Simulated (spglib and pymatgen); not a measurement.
**CsInCuF$_{6}$ structure problem**

```yaml
crystal:
  lattice:
    - [-3.72040, 3.94741, 5.49320]
    - [3.72040, -3.94741, 5.49320]
    - [3.72040, 3.94741, -5.49320]
  atoms:
    - { symbol: Cs, position: [0.85957, 0.60957, 0.25000] }
    - { symbol: Cs, position: [0.14043, 0.39043, 0.75000] }
    - { symbol: In, position: [0.50000, 0.00000, 0.50000] }
    - { symbol: In, position: [0.00000, 0.00000, 0.00000] }
    - { symbol: Cu, position: [0.50000, 0.00000, 0.00000] }
    - { symbol: Cu, position: [0.50000, 0.50000, 0.50000] }
    - { symbol: F, position: [0.82763, 0.07763, 0.75000] }
    - { symbol: F, position: [0.17237, 0.92237, 0.25000] }
    - { symbol: F, position: [0.44905, 0.69905, 0.75000] }
    - { symbol: F, position: [0.55095, 0.30095, 0.25000] }
    - { symbol: F, position: [0.81977, 0.67094, 0.73243] }
    - { symbol: F, position: [0.18023, 0.32906, 0.26757] }
    - { symbol: F, position: [0.43851, 0.08734, 0.76757] }
    - { symbol: F, position: [0.56149, 0.91266, 0.23243] }
    - { symbol: F, position: [0.18023, 0.91266, 0.85117] }
    - { symbol: F, position: [0.81977, 0.08734, 0.14883] }
    - { symbol: F, position: [0.56149, 0.32906, 0.64883] }
    - { symbol: F, position: [0.43851, 0.67094, 0.35117] }
```

**Question.** Give the reciprocal lattice vectors (with 2π) and the volume of the Brillouin zone.

**Answer.** rows in 1/Å:
```
0.0000  0.7959  0.5719
0.8444  0.0000  0.5719
0.8444  0.7959  0.0000
```

Zone volume 0.7687 Å⁻³.

**Question.** Reduce the Γ-centred 4×4×4 Monkhorst–Pack mesh by symmetry and time reversal: how many points are left?

**Answer.** 18 of 64.

The structure is the DFT-relaxed one (GGA, GGA+U or r2SCAN) of Materials Project entry mp-1225976. Analysis: spglib and pymatgen, 0.01 Å.
